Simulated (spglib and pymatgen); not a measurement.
## Yb(Al₂Mo)₂ in I4/mmm

```cif
data_Al8Mo4Yb2
_chemical_formula_sum 'Yb2 Al8 Mo4'
_space_group_name_H-M_alt 'I4/mmm'
_space_group_IT_number 139
_space_group_name_Hall '-I 4 2'
_cell_length_a 6.77035
_cell_length_b 6.77035
_cell_length_c 5.34132
_cell_angle_alpha 90.000
_cell_angle_beta 90.000
_cell_angle_gamma 90.000
loop_
_atom_site_label
_atom_site_type_symbol
_atom_site_symmetry_multiplicity
_atom_site_Wyckoff_symbol
_atom_site_fract_x
_atom_site_fract_y
_atom_site_fract_z
_atom_site_occupancy
Yb1 Yb 2 a 0.00000 0.00000 0.00000 1
Al1 Al 8 h 0.30443 0.30443 0.00000 1
Mo1 Mo 4 d 0.00000 0.50000 0.25000 1
```

How many optical modes are there at Γ, of which symmetry, and which show in IR and Raman spectra?

Point group 4/mmm, 7 atoms in the primitive cell, 21 modes. Γ = A1g + A2g + 2B1g + B2g + 2Eg + 3A2u + B1u + 4Eu. Acoustic: A2u + Eu. IR active: 2A2u + 3Eu. Raman active: A1g + 2B1g + B2g + 2Eg. Silent: A2g + B1u. (Labels as in phonopy's character tables, standard setting.)

Coordinates from mp-4410 of the Materials Project (computed, not measured). Analysis: spglib and pymatgen, 0.01 Å.
